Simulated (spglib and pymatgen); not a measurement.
**Fe7C3 in Pnma**

```cif
data_C12Fe28
_chemical_formula_sum 'Fe28 C12'
_space_group_name_H-M_alt 'Pnma'
_space_group_IT_number 62
_space_group_name_Hall '-P 2ac 2n'
_cell_length_a 4.51734
_cell_length_b 6.85711
_cell_length_c 11.76211
_cell_angle_alpha 90.000
_cell_angle_beta 90.000
_cell_angle_gamma 90.000
loop_
_space_group_symop_operation_xyz
  'x, y, z'
  '-x, -y, -z'
  '-x+1/2, -y, z+1/2'
  'x+1/2, y, -z+1/2'
  'x+1/2, -y+1/2, -z+1/2'
  '-x+1/2, y+1/2, z+1/2'
  '-x, y+1/2, -z'
  'x, -y+1/2, z'
loop_
_atom_site_label
_atom_site_type_symbol
_atom_site_symmetry_multiplicity
_atom_site_Wyckoff_symbol
_atom_site_fract_x
_atom_site_fract_y
_atom_site_fract_z
_atom_site_occupancy
Fe1 Fe 8 d 0.05800 0.06375 0.80904 1
Fe2 Fe 4 c 0.07696 0.25000 0.62790 1
Fe3 Fe 4 c 0.30223 0.25000 0.19940 1
Fe4 Fe 4 c 0.27543 0.25000 0.41228 1
Fe5 Fe 8 d 0.25242 0.06633 0.01615 1
C1 C 8 d 0.04356 0.02607 0.35207 1
C2 C 4 c 0.03262 0.75000 0.06134 1
```

Task: How many optical modes are there at Γ, of which symmetry, and which show in IR and Raman spectra?

Result: Point group mmm, 40 atoms in the primitive cell, 120 modes. Γ = 17Ag + 13B1g + 17B2g + 13B3g + 13Au + 17B1u + 13B2u + 17B3u. Acoustic: B1u + B2u + B3u. IR active: 16B1u + 12B2u + 16B3u. Raman active: 17Ag + 13B1g + 17B2g + 13B3g. Silent: 13Au. (Labels as in phonopy's character tables, standard setting.)

The structure is the DFT-relaxed one (GGA, GGA+U or r2SCAN) of Materials Project entry mp-21717. (spglib and pymatgen; tolerance 0.01 Å.)
